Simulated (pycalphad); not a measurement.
Computed with pycalphad from the COST 507 light-alloy database (1999), at 1 atm. The data set is of 1999 and partly superseded. Diffusion is slow at the low end, where real alloys seldom reach equilibrium.

Molar enthalpy of Cu-10.67Al (at.%) in equilibrium (SER reference):

```
T (K)  H (kJ/mol)  phases
-----  ----------  ------
2050        55.80  liquid
1950        52.58  liquid
1850        49.36  liquid
1750        46.14  liquid
1650        42.93  liquid
1550        39.71  liquid
1450        36.49  liquid
1400        34.89  liquid
1350        33.28  liquid
1300        19.91     fcc
1250        18.42     fcc
1150        15.46     fcc
1050        12.53     fcc
950          9.63     fcc
850          6.77     fcc
750          3.96     fcc
650          1.22     fcc
550         -1.47     fcc
```

Cooling from 1350 K to 1300 K, across the freezing range, releases 13.4 kJ/mol, or 224 J/g. The slope is 32 J/(mol K) in the liquid and 30 J/(mol K) just below the solidus, where it includes any heat of precipitation. Liquidus 1345 K, solidus 1342 K. Changes were sought between steps of 50 K, so a narrower field can be missed.
